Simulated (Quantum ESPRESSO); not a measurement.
```yaml
crystal:
  lattice:
    - [6.27514, 0.00000, 0.00000]
    - [0.00000, 6.27514, 0.00000]
    - [0.00000, 0.00000, 6.27514]
  atoms:
    - { symbol: Cs, position: [0.50000, 0.50000, 0.50000] }
    - { symbol: Pb, position: [0.00000, 0.00000, 0.00000] }
    - { symbol: I, position: [0.00000, 0.00000, 0.50000] }
    - { symbol: I, position: [0.50000, 0.00000, 0.00000] }
    - { symbol: I, position: [0.00000, 0.50000, 0.00000] }
```
Geometry: a computed entry of the Materials Project; it was not checked against measured cells. It is CsPbI3 in Pm-3m. Stability against distortions was not tested.

A lattice sum over point charges, one formal value an element (Cs +1, Pb +2, I -1), with no Sternheimer factor, costs far less than a self-consistent run. Taken along the main axis of each site's self-consistent tensor, it gives:

```json
[
 {"site": "I (atoms 3, 4, 5)", "V along that axis, point charges (a.u.)": "0.026"}
]
```

Question: How do the values of PBE PAW (JTH datasets; density from pw.x of a modified build of Quantum ESPRESSO, gradients reconstructed from it by a script) compare?

Answer: 
| site | Vzz, PAW (a.u.) | PAW over point charges |
|---|---|---|
| I | 3.357 | 130 |
  Cores are frozen. I had no test against all-electron runs. Spin–orbit coupling is left out, a limit on I.
